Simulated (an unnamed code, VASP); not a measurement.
# CuI: VASP beside the unnamed code

Aim: how closely do two programs agree when they are given the same cell, functional and k mesh? The cell is taken from a series of VASP runs on this material, whose earlier steps may have relaxed, scaled or displaced it; both programs get it as it stands.

Program: the unnamed code. Level of theory: plane waves, with VASP 6.6.1 beside it; relaxation of cell and atoms at PBEsol, DFT+U. Results are calculated unless marked as measured.

## 1. The structure

It takes space group F-43m (No. 216, cubic). The conventional cell has a = 5.966 Å, b = 5.966 Å, c = 5.966 Å, α = 90.00°, β = 90.00°, γ = 90.00°. Nearest to I lie 4 Cu at 2.58 Å. Nearest to Cu lie 4 I at 2.58 Å. Farther neighbours and most contacts between anions are not listed.

## 2. VASP: relaxation of cell and atoms, PBEsol, DFT+U

The relaxed volume is the usual yardstick between codes: its relative difference is about their pressure difference at one cell divided by the bulk modulus.

Lines of VASP's logs that name or quote its potential files are left out.

Contents of INCAR:

```
SYSTEM = CuI
PREC = Accurate
ENCUT = 450
EDIFF = 1E-06
NELM = 100
ISMEAR = 0
SIGMA = 0.03
LREAL = .FALSE.
ALGO = Normal
GGA = PS
NBANDS = 15
LDAU = .TRUE.
LDAUTYPE = 2
LDAUL = -1 2
LDAUU = 0 7
LDAUJ = 0 0
LDAUPRINT = 1
LASPH = .TRUE.
LMAXMIX = 4
LORBIT = 11
LWAVE = .FALSE.
LCHARG = .FALSE.
KPAR = 4
IBRION = 2
NSW = 50
ISIF = 3
EDIFFG = -0.006
```

Contents of POSCAR:

```
CuI
1.0
    0.0000000000      2.9830417674      2.9830417674
    2.9830417674      0.0000000000      2.9830417674
    2.9830417674      2.9830417674      0.0000000000
I Cu
1 1
Direct
    0.0000000000      0.0000000000      0.0000000000
    0.7500000000      0.7500000000      0.7500000000
```

Contents of KPOINTS:

```
Automatic mesh
0
Gamma
6 6 6
0 0 0
```

The projector-augmented-wave data sets are I and Cu (PBE family, release 64).

Command:

```bash
$ mpirun -np 4 vasp_std
```

Numbers of over 12 decimals in the logs are rounded to 6 here.

Output:

```text
[banner, memory and clock lines left out]
running    4 mpi-ranks, on    1 nodes
 distrk:  each k-point on    1 cores,    4 groups
 distr:  one band on    1 cores,    1 groups

 POSCAR found type information on POSCAR I Cu
 POSCAR found :  2 types and       2 ions
|                                                                             |
|               ----> ADVICE to this user running VASP <----                  |
|                                                                             |
|     You enforced a specific xc type in the INCAR file but a different       |
|     [... a line on the potential file left out ...]
|     I HOPE YOU KNOW WHAT YOU ARE DOING!                                     |
|                                                                             |

 LDA part: xc-table for (Slater+PW92), standard interpolation
 POSCAR, INCAR and KPOINTS ok, starting setup
 FFT: planning ... GRIDC
 FFT: planning ... GRID_SOFT
 FFT: planning ... GRID
 WAVECAR not read
 entering main loop
       N       E                     dE             d eps       ncg     rms          rms(c)
DAV:   1     0.954768166621E+02    0.95477E+02   -0.71117E+03   480   0.117E+03
DAV:   2     0.190250703629E+01   -0.93574E+02   -0.86472E+02   494   0.232E+02
DAV:   3    -0.439610877110E+01   -0.62986E+01   -0.62397E+01   627   0.693E+01
DAV:   4    -0.453828412025E+01   -0.14218E+00   -0.14213E+00   558   0.103E+01
DAV:   5    -0.454484696044E+01   -0.65628E-02   -0.65627E-02   739   0.234E+00    0.407E+00
DAV:   6    -0.451731600772E+01    0.27531E-01   -0.13465E-01   606   0.131E+01    0.234E+00
DAV:   7    -0.450968587289E+01    0.76301E-02   -0.55555E-02   620   0.827E+00    0.120E+00
DAV:   8    -0.450704130925E+01    0.26446E-02   -0.16497E-02   715   0.363E+00    0.138E-01
DAV:   9    -0.450719191753E+01   -0.15061E-03   -0.12484E-03   592   0.249E-01    0.727E-02
DAV:  10    -0.450731344664E+01   -0.12153E-03   -0.12560E-04   536   0.908E-02    0.107E-02
DAV:  11    -0.450732406110E+01   -0.10614E-04   -0.95596E-06   641   0.231E-02    0.109E-02
DAV:  12    -0.450732495848E+01   -0.89738E-06   -0.43388E-06   529   0.201E-02
   1 F= -.45073250E+01 E0= -.45073250E+01  d E =-.450732E+01
 curvature:   0.00 expect dE= 0.000E+00 dE for cont linesearch  0.000E+00
 trial: gam= 0.00000 g(F)=  0.115E-44 g(S)=  0.177E-04 ort = 0.000E+00 (trialstep = 0.100E+01)
 search vector abs. value=  0.177E-04
 bond charge predicted
       N       E                     dE             d eps       ncg     rms          rms(c)
DAV:   1    -0.450766258215E+01   -0.33852E-03   -0.55525E-03   480   0.194E+00    0.134E-01
DAV:   2    -0.450741447971E+01    0.24810E-03   -0.20968E-03   522   0.168E+00    0.314E-02
DAV:   3    -0.450735701790E+01    0.57462E-04   -0.24962E-04   592   0.617E-01    0.221E-02
DAV:   4    -0.450734718374E+01    0.98342E-05   -0.28139E-05   608   0.607E-02    0.851E-03
DAV:   5    -0.450734685537E+01    0.32838E-06   -0.49579E-07   345   0.193E-02
   2 F= -.45073469E+01 E0= -.45073469E+01  d E =-.218969E-04
 trial-energy change:   -0.000022  1 .order   -0.000010   -0.000018   -0.000003
 step:   1.0362(harm=  1.2134)  dis= 0.00000  next Energy=    -4.507347 (dE=-0.220E-04)
 reached required accuracy - stopping structural energy minimisation
```

OUTCAR, selected parts (step 2):

```text
ion  position               nearest neighbor table
   1  0.000  0.000  0.000-   2 2.58   2 2.58   2 2.58   2 2.58
   2  0.750  0.750  0.750-   1 2.58   1 2.58   1 2.58   1 2.58

  LATTYP: Found a face centered cubic cell.
 ALAT       =     5.9660835348

 Subroutine GETGRP returns: Found 24 space group operations
 (whereof 24 operations were pure point group operations)

The static configuration has the point symmetry T_d .

 Found     16 irreducible k-points:

   k-points           NKPTS =     16   k-points in BZ     NKDIM =     16   number of bands    NBANDS=     15

   dimension x,y,z NGX =    30 NGY =   30 NGZ =   30
   dimension x,y,z NGXF=    60 NGYF=   60 NGZF=   60

   ENCUT  =  450.0 eV  33.07 Ry    5.75 a.u.   7.30  7.30  7.30*2*pi/ulx,y,z

   NELECT =      18.0000    total number of electrons

 k-points in reciprocal lattice and weights: Automatic mesh
   0.00000000  0.00000000  0.00000000       0.005
   0.16666667  0.00000000  0.00000000       0.037
   0.33333333  0.00000000  0.00000000       0.037
   0.50000000  0.00000000  0.00000000       0.019
   0.16666667  0.16666667  0.00000000       0.028
   0.33333333  0.16666667  0.00000000       0.111
   0.50000000  0.16666667  0.00000000       0.111
  -0.33333333  0.16666667  0.00000000       0.111
  -0.16666667  0.16666667  0.00000000       0.056
[...]
-0.33333333  0.33333333  0.16666667       0.111
  -0.33333333  0.50000000  0.16666667       0.056

atom =   2  type =  2  l = 2

 onsite density matrix

spin component  1

  0.9588 -0.0000 -0.0000 -0.0000 -0.0000
 -0.0000  0.9588 -0.0000 -0.0000  0.0000
 -0.0000 -0.0000  0.9514 -0.0000  0.0000
 -0.0000 -0.0000 -0.0000  0.9588 -0.0000
 -0.0000  0.0000  0.0000 -0.0000  0.9514

spin component  2

 occupancies and eigenvectors

  o =  0.9514  v =  0.0000  0.0000 -0.9997 -0.0000 -0.0264  0.0000  0.0000  0.0000  0.0000  0.0000      0.0000  0.0000  0.0000  0.0000  0.0000  0.0000  0.0000  0.0000  0.0000  0.0000
  o =  0.9514  v =  0.0000  0.0000  0.0000  0.0000  0.0000  0.0000  0.0000 -0.9997 -0.0000 -0.0264      0.0000  0.0000  0.0000  0.0000  0.0000  0.0000  0.0000  0.0000  0.0000  0.0000
  o =  0.9514  v =  0.0000 -0.0000 -0.0264  0.0000  0.9997  0.0000  0.0000  0.0000  0.0000  0.0000      0.0000  0.0000  0.0000  0.0000  0.0000  0.0000  0.0000  0.0000  0.0000  0.0000
  o =  0.9514  v =  0.0000  0.0000  0.0000  0.0000  0.0000  0.0000 -0.0000 -0.0264  0.0000  0.9997      0.0000  0.0000  0.0000  0.0000  0.0000  0.0000  0.0000  0.0000  0.0000  0.0000
  o =  0.9588  v =  0.0000  0.4436  0.0000 -0.8962  0.0000  0.0000  0.0000  0.0000  0.0000  0.0000      0.0000  0.0000  0.0000  0.0000  0.0000  0.0000  0.0000  0.0000  0.0000  0.0000
  o =  0.9588  v =  0.0000  0.0000  0.0000  0.0000  0.0000  0.0000  0.4436  0.0000 -0.8962  0.0000      0.0000  0.0000  0.0000  0.0000  0.0000  0.0000  0.0000  0.0000  0.0000  0.0000
  o =  0.9588  v =  0.0000  0.0000  0.0000  0.0000  0.0000  1.0000  0.0000  0.0000  0.0000  0.0000      0.0000  0.0000  0.0000  0.0000  0.0000  0.0000  0.0000  0.0000  0.0000  0.0000
  o =  0.9588  v =  1.0000  0.0000  0.0000  0.0000  0.0000  0.0000  0.0000  0.0000  0.0000  0.0000      0.0000  0.0000  0.0000  0.0000  0.0000  0.0000  0.0000  0.0000  0.0000  0.0000
  o =  0.9588  v =  0.0000  0.8962 -0.0000  0.4436  0.0000  0.0000  0.0000  0.0000  0.0000  0.0000      0.0000  0.0000  0.0000  0.0000  0.0000  0.0000  0.0000  0.0000  0.0000  0.0000
  o =  0.9588  v =  0.0000  0.0000  0.0000  0.0000  0.0000  0.0000  0.8962 -0.0000  0.4436  0.0000      0.0000  0.0000  0.0000  0.0000  0.0000  0.0000  0.0000  0.0000  0.0000  0.0000

 average (electrostatic) potential at core
       1 -91.7917       2 -64.0624

 E-fermi :   4.2143

 k-point     1 :       0.0000    0.0000    0.0000
  band No.  band energies     occupation
    ...
      5       0.9193      2.00000
      6       0.9193      2.00000
      7       4.0023      2.00000
      8       4.0023      2.00000
      9       4.0023      2.00000
     10       6.1418      0.00000
     11       9.7515      0.00000
     12       9.7515      0.00000
     13       9.7515      0.00000
     14      13.0541      0.00000
    ...

 k-point     2 :       0.1667    0.0000    0.0000
  band No.  band energies     occupation
    ...
      5       0.9114      2.00000
      6       0.9114      2.00000
      7       2.7666      2.00000
      8       3.7770      2.00000
      9       3.7770      2.00000
     10       7.0827      0.00000
     11       9.7183      0.00000
     12      10.1037      0.00000
     13      10.1037      0.00000
     14      13.3587      0.00000
    ...

 k-point     3 :       0.3333    0.0000    0.0000
  band No.  band energies     occupation
    ...
      5       0.9158      2.00000
      6       0.9158      2.00000
      7       1.4357      2.00000
      8       3.3734      2.00000
      9       3.3734      2.00000
     10       7.1846      0.00000
     11      10.2709      0.00000
     12      10.2709      0.00000
     13      11.3237      0.00000
     14      13.3725      0.00000
    ...

 k-point     4 :       0.5000    0.0000    0.0000
  band No.  band energies     occupation
    ...
      5       0.9318      2.00000
      6       0.9318      2.00000
      7       0.9862      2.00000
      8       3.1840      2.00000
      9       3.1840      2.00000
     10       7.0542      0.00000
     11      10.1432      0.00000
     12      10.1432      0.00000
     13      12.0989      0.00000
     14      14.1007      0.00000
    ...

 k-point     5 :       0.1667    0.1667    0.0000
  band No.  band energies     occupation
    ...
      5       0.8770      2.00000
      6       0.9365      2.00000
      7       2.9134      2.00000
      8       3.4024      2.00000
      9       3.4024      2.00000
     10       7.6557      0.00000
     11       8.6922      0.00000
     12      10.7269      0.00000
     13      10.7269      0.00000
     14      11.9202      0.00000
    ...

 k-point     6 :       0.3333    0.1667    0.0000
  band No.  band energies     occupation
    ...
      5       0.8653      2.00000
      6       0.9472      2.00000
      7       1.7983      2.00000
      8       2.9566      2.00000
      9       2.9778      2.00000
     10       8.0225      0.00000
     11       9.0706      0.00000
     12      10.5230      0.00000
     13      11.2655      0.00000
     14      13.0639      0.00000
    ...

  Total       -0.0027514     -0.0027514     -0.0027514      0.0000000      0.0000000      0.0000000
  in kB       -0.0831286     -0.0831286     -0.0831286      0.0000000      0.0000000      0.0000000
  external PRESSURE =      -0.0831286 kB  Pullay stress =       0.0000000 kB

  energy-cutoff  :      450.00
  volume of cell :       53.03
      direct lattice vectors                 reciprocal lattice vectors
     0.000000000  2.981915986  2.981915986    -0.167677427  0.167677427  0.167677427
     2.981915986 -0.000000000  2.981915986     0.167677427 -0.167677427  0.167677427
     2.981915986  2.981915986 -0.000000000     0.167677427  0.167677427 -0.167677427

 POSITION                                       TOTAL-FORCE (eV/Angst)
 -----------------------------------------------------------------------------------
      0.00000      0.00000      0.00000         0.000000      0.000000     -0.000000
      4.47287      4.47287      4.47287        -0.000000     -0.000000      0.000000
 -----------------------------------------------------------------------------------
    total drift:                               -0.000002     -0.000002     -0.000002

  FREE ENERGIE OF THE ION-ELECTRON SYSTEM (eV)
  ---------------------------------------------------
  free  energy   TOTEN  =        -4.5073468554 eV

  energy  without entropy=       -4.5073468554  energy(sigma->0) =       -4.50734686

 reached required accuracy - stopping structural energy minimisation

 total charge
# of ion       s       p       d       tot
------------------------------------------
    1        1.490   2.783   0.045   4.318
    2        0.322   0.273   9.534  10.129
--------------------------------------------------
tot          1.812   3.057   9.579  14.447
```

CONTCAR:

```
CuI
   1.00000000000000
     0.0000000000000000    2.9819159858040560    2.9819159858040560
     2.9819159858040560   -0.0000000000000000    2.9819159858040560
     2.9819159858040560    2.9819159858040560   -0.0000000000000000
  I               Cu
     1     1
Direct
     0.0000000000000000    0.0000000000000000    0.0000000000000000
     0.7500000000000000    0.7500000000000000    0.7500000000000000
```

(Continued in part 2 of 2.)

[Lines on the potential files, build, host, timing and source positions are cut from VASP's logs without a mark.]

[Logs are printed without paths, hosts, clocks, repeated set-up lines and the standing remarks that a program may print on its own settings, such as how far it seeks lower states.]

[Hosts, paths, dates, database ids (printed as entryN), source tags and the programs' standing remarks are cut or masked in the printed files.]
